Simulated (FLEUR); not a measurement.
## 1 ML Fe on W(001), 3 substrate layers: from one collinear state to anisotropy

Aim: the anisotropy of 1 ML Fe on W(001), 3 substrate layers from single passes in the potential of one collinear state.

Calculated with FLEUR MaX-R8.1; PBE; all-electron FLAPW film, Dirac cores, scalar-relativistic bands.

Most raw output is cut from this account.

### Step 1. The structure

The cell holds 4 atoms: 3 W and 1 Fe. Cell: a = 3.165 Å, b = 3.165 Å, c = 18.694 Å, α = 90.0°, β = 90.0°, γ = 90.0°. Vacuum lies along c.

It is built of layers of W (space group 229) and Fe (space group 229).

### Step 2. The magnetic state

The force theorems are single passes in this state's potential, so it has to be converged first.

No symmetry is used, so that later steps may turn the spins freely; k and −k are joined. FLEUR takes the sheet as a true film: the images along c are dropped, heights are typed in bohr, and the vacuum on both sides is semi-infinite. inpgen writes inp.xml from crystal.txt; cutoffs, mixing, functional, smearing and local orbitals are then set in the file. The k list scf (kpts.xml, not shown) is a Γ-centred 10×10×1 mesh; where the ranks do not divide the number of points, some are split in two of half the weight.

The input, inp.xml:

```
<?xml version="1.0" encoding="UTF-8" standalone="no"?>
<fleurInput fleurInputVersion="0.39">
   <comment>
      FeW3
   </comment>
   <calculationSetup>
      <cutoffs Kmax="3.6" Gmax="10.8" GmaxXC="10.8" numbands="0"/>
      <scfLoop itmax="140" minDistance="0.00002" maxIterBroyd="15" imix="Anderson" alpha="0.03" precondParam="0.0" spinf="2.0" sdNocoIR="T"/>
      <coreElectrons ctail="F" frcor="F" kcrel="0" coretail_lmax="0"/>
      <xcFunctional name="pbe" relativisticCorrections="F"/>
      <magnetism jspins="2" l_noco="F" l_ss="F">
         <qss>0.0 0.0 0.0</qss>
         <mtNocoParams l_mperp="F" l_mtNocoPot="F" l_relaxSQA="F" mag_mixing_scheme="0" mix_RelaxWeightOffD="1.0" l_constrained="F" mix_constr="1.0"/>
         <sourceFreeMag l_sourceFree="F" l_scaleMag="F" mag_scale="1.0"/>
      </magnetism>
      <soc l_soc="F" theta="0.0" phi="0.0" spav="F"/>
      <expertModes spex="0" secvar="F"/>
      <geometryOptimization l_f="F" forcealpha="1.0" forcemix="BFGS" epsdisp="0.00001" epsforce="0.00001"/>
      <ldaU l_linMix="F" mixParam="0.05" spinf="1.0"/>
   </calculationSetup>
   <cell>
      <bzIntegration valenceElectrons="58.0" mode="hist" fermiSmearingEnergy="0.00183747">
         <kPointListSelection listName="scf"/>
         <xi:include xmlns:xi="http://www.w3.org/2001/XInclude" href="kpts.xml"> </xi:include>
      </bzIntegration>
      <xi:include xmlns:xi="http://www.w3.org/2001/XInclude" href="sym.xml"> </xi:include>
      <filmLattice scale="1.0" dVac="14.0" dTilda="16.5">
         <bravaisMatrixFilm>
            <row-1>    5.9803973692603734     0.0000000000000000</row-1>
            <row-2>    0.0000000000000000     5.9803973692603734</row-2>
         </bravaisMatrixFilm>
         <vacuumEnergyParameters vacuum="1" spinUp="-.25" spinDown="-.25"/>
         <vacuumEnergyParameters vacuum="2" spinUp="-.25" spinDown="-.25"/>
      </filmLattice>
   </cell>
   <atomSpecies>
      <species name="Tungsten (W)" element="W" atomicNumber="74">
         <mtSphere radius="2.34" gridPoints="773" logIncrement="0.017"/>
         <atomicCutoffs lmax="8" lnonsphr="6"/>
         <electronConfig flipSpins="F">
            <coreConfig>(1s1/2) (2s1/2) (2p1/2) (2p3/2) (3s1/2) (3p1/2) (3p3/2) (4s1/2) (3d3/2) (3d5/2) (4p1/2) (4p3/2) (4d3/2) (4d5/2) (4f5/2) (4f7/2)</coreConfig>
            <valenceConfig>(5s1/2) (5p1/2) (5p3/2) (6s1/2) (5d3/2) (5d5/2)</valenceConfig>
            <stateOccupation state="(5d3/2)" spinUp="0.800000" spinDown="0.800000"/>
            <stateOccupation state="(5d5/2)" spinUp="1.200000" spinDown="1.200000"/>
         </electronConfig>
         <energyParameters s="6" p="6" d="5" f="5"/>
         <lo type="SCLO" l="0" n="5" eDeriv="0"/>
         <lo type="SCLO" l="1" n="5" eDeriv="0"/>
      </species>
      <species name="Iron (Fe) 2.800" element="Fe" atomicNumber="26">
         <mtSphere radius="2.34" gridPoints="773" logIncrement="0.016"/>
         <atomicCutoffs lmax="8" lnonsphr="6"/>
         <electronConfig flipSpins="F">
            <coreConfig>(1s1/2) (2s1/2) (2p1/2) (2p3/2)</coreConfig>
            <valenceConfig>(3s1/2) (3p1/2) (3p3/2) (4s1/2) (3d3/2) (3d5/2)</valenceConfig>
            <stateOccupation state="(3d3/2)" spinUp="1.4" spinDown="1.0"/>
            <stateOccupation state="(3d5/2)" spinUp="3.0" spinDown="0.6"/>
         </electronConfig>
         <energyParameters s="4" p="4" d="3" f="4"/>
         <lo type="SCLO" l="0" n="3" eDeriv="0"/>
         <lo type="SCLO" l="1" n="3" eDeriv="0"/>
      </species>
   </atomSpecies>
   <atomGroups>
      <atomGroup species="Tungsten (W)">
         <filmPos label="                   1">.0000000000 .0000000000 -4.2601022386</filmPos>
         <force calculate="T" relaxXYZ="TTT"/>
         <nocoParams  alpha="0.0" beta="0.0"/>
      </atomGroup>
      <atomGroup species="Tungsten (W)">
         <filmPos label="                   2">1.000/2.000 1.000/2.000 -1.2698738332</filmPos>
         <force calculate="T" relaxXYZ="TTT"/>
         <nocoParams  alpha="0.0" beta="0.0"/>
      </atomGroup>
      <atomGroup species="Tungsten (W)">
         <filmPos label="                   3">.0000000000 .0000000000 1.7203192458</filmPos>
         <force calculate="T" relaxXYZ="TTT"/>
         <nocoParams  alpha="0.0" beta="0.0"/>
      </atomGroup>
      <atomGroup species="Iron (Fe) 2.800">
         <filmPos label="                   4">1.000/2.000 1.000/2.000 4.2601022386</filmPos>
         <force calculate="T" relaxXYZ="TTT"/>
         <nocoParams  alpha="0.0" beta="0.0"/>
      </atomGroup>
   </atomGroups>
   <output dos="F" band="F" slice="F">
      <bandDOS minEnergy="-.5*Htr" maxEnergy="0.5*Htr" sigma="0.015" storeEVData="T"/>
      <plotting iplot="0" polar="F">
         <plot TwoD="T" vec1="  1.0  0.0  0.0" vec2="  0.0  1.0  0.0" vec3="  0.0  0.0  1.0" zero="  0.0  0.0 -0.5" file="plot"/>
      </plotting>
      <moessbauerParams electricFieldGradient="F" isomerShift="F" coreHyperfine="F" valenceHyperfine="F"/>
   </output>
</fleurInput>
```

The input, crystal.txt:

```
FeW3
&input film=T cartesian=F /
3.16469000000  0.00000000000  0.00000000000
0.00000000000  3.16469000000  0.00000000000
0.00000000000  0.00000000000  1.00000000000
1.8897261246
1.0 1.0 1.0

4
74 0.00000000000  0.00000000000  -4.26010223855
74 0.50000000000  0.50000000000  -1.26987383322
74 0.00000000000  0.00000000000  1.72031924584
26 0.50000000000  0.50000000000  4.26010223855 : 2.800

&kpt div1=10 div2=10 div3=1 gamma=T /
```

Run with:

```sh
> OMP_NUM_THREADS=1 inpgen -f crystal.txt -nosym -noco > inpgen.log  # inp.xml is then edited as shown
> OMP_NUM_THREADS=1 mpirun -n 4 fleur_MPI > fleur.log
```

It took 5.8 min on 4 MPI ranks of Arm Neoverse V2, shared host; peak memory 1 GiB; 23 min of CPU time.

Spin moment in the muffin-tin sphere by atom:

| atom | spin moment in the muffin-tin sphere (μB) |
| --- | --- |
| W1 | -0.33 |
| W2 | 0.03 |
| W3 | -0.26 |
| Fe4 | 2.19 |

Read from the output:

- free energy: -1354339.6350 eV
- program's band gap on this mesh (in a metal only a level spacing): 0 eV
- magnetization: 1.423 μB
- final state: ferromagnetic, with opposed induced moments

After 55 cycles the largest moment stands at 2.19 μB.

### Step 3. Energy against the direction of the moments, rung 1

Anisotropy is a small difference, so it is taken from sums over occupied states at a frozen potential, where most errors cancel.

One pass with spin–orbit coupling for each direction, from the saved density. The k list mae (kpts.xml, not shown) is a Γ-centred 16×16×1 mesh.

Edit inp.xml of step 2 so:

```diff
@@ -6,4 +6,4 @@
    <calculationSetup>
-      <cutoffs Kmax="3.6" Gmax="10.8" GmaxXC="10.8" numbands="0"/>
-      <scfLoop itmax="140" minDistance="0.00002" maxIterBroyd="15" imix="Anderson" alpha="0.03" precondParam="0.0" spinf="2.0" sdNocoIR="T"/>
+      <cutoffs Kmax="3.6" Gmax="10.8" GmaxXC="10.8" numbands="138"/>
+      <scfLoop itmax="1" minDistance="0.00002" maxIterBroyd="15" imix="Anderson" alpha="0.03" precondParam="0.0" spinf="2.0" sdNocoIR="T"/>
       <coreElectrons ctail="F" frcor="F" kcrel="0" coretail_lmax="0"/>
@@ -15,3 +15,3 @@
       </magnetism>
-      <soc l_soc="F" theta="0.0" phi="0.0" spav="F"/>
+      <soc l_soc="T" theta="0.0" phi="0.0" spav="F"/>
       <expertModes spex="0" secvar="F"/>
@@ -22,3 +22,3 @@
       <bzIntegration valenceElectrons="58.0" mode="hist" fermiSmearingEnergy="0.00183747">
-         <kPointListSelection listName="scf"/>
+         <kPointListSelection listName="mae"/>
          <xi:include xmlns:xi="http://www.w3.org/2001/XInclude" href="kpts.xml"> </xi:include>
@@ -92,2 +92,5 @@
    </output>
+   <forceTheorem>
+      <MAE theta="0.0 1.5707963 1.5707963 0.7853982" phi="0.0 0.0 1.5707963 0.0"/>
+   </forceTheorem>
 </fleurInput>
```

Run with:

```sh
> OMP_NUM_THREADS=1 mpirun -n 4 fleur_MPI -warn_only > fleur.log
```

Run time: 2.8 min. Hardware: 4 MPI ranks; peak memory 1.6 GiB; 11 min of CPU time.

Anisotropy energies, by row:

| axis | x | y | z | band energy less the first axis' (meV a cell) |
| --- | --- | --- | --- | --- |
| z | 0 | 0 | 1 | 0 |
| x | 1 | 0 | 0 | 0.9236 |
| y | 0 | 1 | 0 | 0.9236 |
| 45 degrees from z toward x | 0.7071 | 0 | 0.7071 | 0.128 |

Shape anisotropy is not in these numbers.

### Step 4. Energy against the direction of the moments, rung 2

A second rung shows how far the first can be trusted.

The k list mae (kpts.xml, not shown) is a Γ-centred 27×27×1 mesh.

inp.xml is that of step 3.

Wall time 8 min (4 MPI ranks); peak memory 3.6 GiB.

Anisotropy energies, by row:

| axis | x | y | z | band energy less the first axis' (meV a cell) |
| --- | --- | --- | --- | --- |
| z | 0 | 0 | 1 | 0 |
| x | 1 | 0 | 0 | 0.05303 |
| y | 0 | 1 | 0 | 0.05303 |
| 45 degrees from z toward x | 0.7071 | 0 | 0.7071 | -0.1067 |

### Step 5. Spin–orbit coupling, moments along z

Spin–orbit coupling ties the spins to the lattice and lets orbital moments form.

A new self-consistent run of the start ferro +, with the moments along z. The k list default-1 (kpts.xml, not shown) is a Γ-centred 27×27×1 mesh.

Edit inp.xml of step 2 so:

```diff
@@ -6,12 +6,8 @@
    <calculationSetup>
-      <cutoffs Kmax="3.6" Gmax="10.8" GmaxXC="10.8" numbands="0"/>
+      <cutoffs Kmax="3.6" Gmax="10.8" GmaxXC="10.8" numbands="138"/>
       <scfLoop itmax="140" minDistance="0.00002" maxIterBroyd="15" imix="Anderson" alpha="0.03" precondParam="0.0" spinf="2.0" sdNocoIR="T"/>
-      <coreElectrons ctail="F" frcor="F" kcrel="0" coretail_lmax="0"/>
+      <coreElectrons ctail="T" frcor="F" kcrel="0" coretail_lmax="0"/>
       <xcFunctional name="pbe" relativisticCorrections="F"/>
-      <magnetism jspins="2" l_noco="F" l_ss="F">
-         <qss>0.0 0.0 0.0</qss>
-         <mtNocoParams l_mperp="F" l_mtNocoPot="F" l_relaxSQA="F" mag_mixing_scheme="0" mix_RelaxWeightOffD="1.0" l_constrained="F" mix_constr="1.0"/>
-         <sourceFreeMag l_sourceFree="F" l_scaleMag="F" mag_scale="1.0"/>
-      </magnetism>
-      <soc l_soc="F" theta="0.0" phi="0.0" spav="F"/>
+      <magnetism jspins="2"/>
+      <soc l_soc="T" theta="0.0" phi="0.0" spav="F"/>
       <expertModes spex="0" secvar="F"/>
@@ -22,3 +18,3 @@
       <bzIntegration valenceElectrons="58.0" mode="hist" fermiSmearingEnergy="0.00183747">
-         <kPointListSelection listName="scf"/>
+         <kPointListSelection listName="default-1"/>
          <xi:include xmlns:xi="http://www.w3.org/2001/XInclude" href="kpts.xml"> </xi:include>
@@ -67,3 +63,2 @@
          <force calculate="T" relaxXYZ="TTT"/>
-         <nocoParams  alpha="0.0" beta="0.0"/>
       </atomGroup>
@@ -72,3 +67,2 @@
          <force calculate="T" relaxXYZ="TTT"/>
-         <nocoParams  alpha="0.0" beta="0.0"/>
       </atomGroup>
@@ -77,3 +71,2 @@
          <force calculate="T" relaxXYZ="TTT"/>
-         <nocoParams  alpha="0.0" beta="0.0"/>
       </atomGroup>
@@ -82,3 +75,2 @@
          <force calculate="T" relaxXYZ="TTT"/>
-         <nocoParams  alpha="0.0" beta="0.0"/>
       </atomGroup>
```

Edit crystal.txt of step 2 so:

```diff
@@ -14,2 +14,3 @@
 
-&kpt div1=10 div2=10 div3=1 gamma=T /
+&soc 0.0000000 0.0000000 /
+&kpt div1=27 div2=27 div3=1 gamma=T /
```

Run with:

```sh
> OMP_NUM_THREADS=1 inpgen -f crystal.txt > inpgen.log  # inp.xml is then edited as shown
> OMP_NUM_THREADS=1 mpirun -n 4 fleur_MPI > fleur.log
```

It took 30 min on 4 MPI ranks; peak memory 1.2 GiB; 2 h of CPU time.

Spin moment in the muffin-tin sphere by atom:

| atom | spin moment in the muffin-tin sphere (μB) |
| --- | --- |
| W1 | -0.21 |
| W2 | 0.02 |
| W3 | -0.24 |
| Fe4 | 2.22 |

Numbers from this step:

- free energy: -1354342.0563 eV
- program's band gap on this mesh (in a metal only a level spacing): 0.005197 eV
- magnetization: 1.657 μB
- final state: ferromagnetic, with opposed induced moments
- orbital moment along the spin: 0.1359 μB

Orbital moment in the sphere, along the spin axis by atom:

| atom | orbital moment in the sphere, along the spin axis (μB) |
| --- | --- |
| W1 | -0.032 |
| W2 | -0.007 |
| W3 | -0.040 |
| Fe4 | 0.136 |

### Step 6. What came out

| Quantity | Value |
| --- | --- |
| reference state | ferromagnetic, with opposed induced moments |
| largest sphere moment | 2.19 μB |
| easy direction of those tried | not resolved |
| energy along x less z, force theorem | 0.0530 meV a primitive cell |
| orbital moment on the atom of largest spin, along its spin (spin–orbit run) | 0.136 μB |

The lowest directions differ by less than these runs resolve; shape anisotropy is not included. The difference for the second direction goes from 0.92 meV (mesh 16×16×1, 138 states, 11 min of CPU time) to 0.053 meV (mesh 27×27×1, 138 states, 32 min), so it is not converged. The orbital moment is parallel to the spin. The state was typed, and no other order was converged beside it, so it need not be the ground state. Core electrons leak out of the spheres (0.035 e), which costs some accuracy. A substrate of 3 unrelaxed layers is a model; thickness and relaxation can move these numbers.

[Logs and program files are shortened in this print: banners, set-up blocks, solver, clock and traceback lines can be left out without a mark of their own.]

[Logs are printed without paths, hosts, clocks, repeated set-up lines and the standing remarks that a program may print on its own settings, such as how far it seeks lower states.]

[Hosts, paths, dates, database ids (printed as entryN), source tags and the programs' standing remarks are cut or masked in the printed files.]

[Where a cell is said to come from a database of computed structures, the database is the Materials Project.]
